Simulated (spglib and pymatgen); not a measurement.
Simulated powder pattern, Fe Kα, λ = 1.93735 Å (kinematic, ideal powder, no thermal factors, no anomalous dispersion; the 14 strongest lines at most, above 1 %, up to 2θ = 90°):

```csv
2θ (°),I/Imax (%)
26.30,4.7
35.08,18
39.90,19
46.45,30
46.59,100
48.55,7.6
54.28,4.1
57.82,21
62.97,37
69.56,5.4
77.30,14
86.07,3.6
86.36,7.0
86.46,20
```

Q: To which candidate does the pattern belong?
A) La2Si5Rh3, Ibam (No. 72), a = 10.0233 Å, b = 11.8928 Å, c = 5.8710 Å, α = β = γ = 90.00°
B) Er2(B2Rh3)3, P6/mmm (No. 191), a = b = 5.5517 Å, c = 8.5252 Å, α = β = 90.00°, γ = 120.00°
C) La2(B2Rh3)3, P6/mmm (No. 191), a = b = 5.6573 Å, c = 8.5167 Å, α = β = 90.00°, γ = 120.00°
D) LaAlRh, Pnma (No. 62), a = 7.2815 Å, b = 4.2732 Å, c = 16.1587 Å, α = β = γ = 90.00°

A: C, La2(B2Rh3)3, P6/mmm (No. 191), a = b = 5.6573 Å, c = 8.5167 Å, α = β = 90.00°, γ = 120.00°

Other candidates: La2Si5Rh3, DFT-relaxed, Materials Project mp-8620; LaAlRh, DFT-relaxed, Materials Project mp-1211543; Er2(B2Rh3)3, DFT-relaxed, Materials Project mp-1225103.

Coordinates from mp-1223329 of the Materials Project (computed, not measured). (spglib and pymatgen; tolerance 0.01 Å.)
